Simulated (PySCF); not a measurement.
Gas-phase reaction: 2 ICl ⇌ I2 + 2 Cl

Method: PySCF energies plus ideal-gas RRHO corrections (1 bar). † marks an energy on the PBE0/def2-TZVP geometry and frequencies; other levels use their own. CCSD(T) freezes the core. Open shells (unrestricted): Cl (multiplicity 2, electronic degeneracy 6); the rest are closed-shell singlets. Spin-orbit splitting is ignored; it lowers the true energy and changes the entropy of Cl. I: scalar-relativistic def2 core potential, no spin-orbit coupling. CCSD(T) isn't extrapolated to the basis-set limit; its ΔH°(298 K) is 188.3 kJ in def2-SVP and 243.7 kJ in def2-TZVPP. The harmonic model lacks anharmonicity and excited electronic states, which grow with temperature; levels with a mode under 35 cm⁻¹ are left out.

| level | ΔE electronic, kJ | ΔH°(298 K), kJ | ΔS°(298 K), J/K | ΔG°(2000 K), kJ |
|---|---|---|---|---|
| BLYP/def2-TZVP† | 266 | 266 | 102 | 50 |
| CCSD(T)/def2-SVP† | 188 | 188 | 102 | -28 |
| PBE/def2-SVP | 274 | 274 | 101 | 61 |
| PBE0/def2-QZVP† | 272 | 272 | 102 | 56 |
| r2SCAN/def2-TZVP† | 270 | 270 | 102 | 54 |
| ωB97M-V/def2-TZVP† | 276 | 276 | 102 | 60 |
| ωB97X-V/def2-TZVP† | 268 | 268 | 102 | 52 |
ΔH° is lowest at CCSD(T)/def2-SVP† and highest at ωB97M-V/def2-TZVP†. No reference value is set beside these.
